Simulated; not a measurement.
Some isomers of C$_{6}$H$_{11}$, charge -1, singlet:

A. [CH2-]/C(=C\C)CC
B. C/C=[C-]\C(C)C
C. [CH2-]/C=C\C(C)C
D. [CH-]=C(C)CCC

Quantity: relative energy (electronic energy difference), kJ/mol. Each molecule is optimised on its own at B3LYP-D3(BJ)/def2-TZVP, one conformer each, not searched for the lowest. Correlated levels leave the core frozen unless marked. Spin-orbit coupling is left out. Non-relativistic. Basis-set limits of correlation are two-point, X^-3; Hartree-Fock from the larger set. [CCSD(T)-MP2]/basis is that difference in the basis named. Anions need diffuse functions, which plain sets lack and def2-D sets hold few of. Values are relative to the lowest entry of each level; other isomers of the formula, not listed, may lie lower.

```csv
,SVWN5/def2-TZVPD,r2SCAN/def2-TZVPD,RI-MP2/aug-cc-pVTZ,"RI-MP2/CBS(aug-cc-pVTZ,aug-cc-pVQZ)+[CCSD(T)-MP2]/aug-cc-pVTZ"
A,1.9,1.6,2.9,2.8
B,95.1,86.9,89.3,78.9
C,0.0,0.0,0.0,0.0
D,106.3,92.0,92.1,80.4
```
